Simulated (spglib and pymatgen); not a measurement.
LiCeGe$_{2}$ in Pnma

Space group Pnma (No. 62); a = 7.8534 Å, b = 3.9735 Å, c = 10.7123 Å, α = β = γ = 90.00°

```tsv
atom	site	symmetry	x	y	z
Li	4c	.m.	0.4922	0.2500	0.1085
Ce	4c	.m.	0.1352	0.2500	0.8678
Ge	4c	.m.	0.1601	0.2500	0.1867
Ge	4c	.m.	0.2231	0.2500	0.5694
```

Describe the stacking of atomic layers parallel to (010) and the surface mesh of an ideal cut.

Surface mesh 7.853 Å × 10.712 Å, angle 90.0°, area 84.13 Å². The stacking repeats (up to a lateral shift) every 3.973 Å. Layers (atoms within 0.1 Å grouped), per mesh:

```tsv
layer	height (Å)	atoms	gap to next (Å)
1	0.00	Ce2 Ge4 Li2	1.99
2	1.99	Ce2 Ge4 Li2	1.99
```

The structure is the DFT-relaxed one (GGA, GGA+U or r2SCAN) of Materials Project entry mp-20428. By spglib and pymatgen, symprec 0.01 Å.
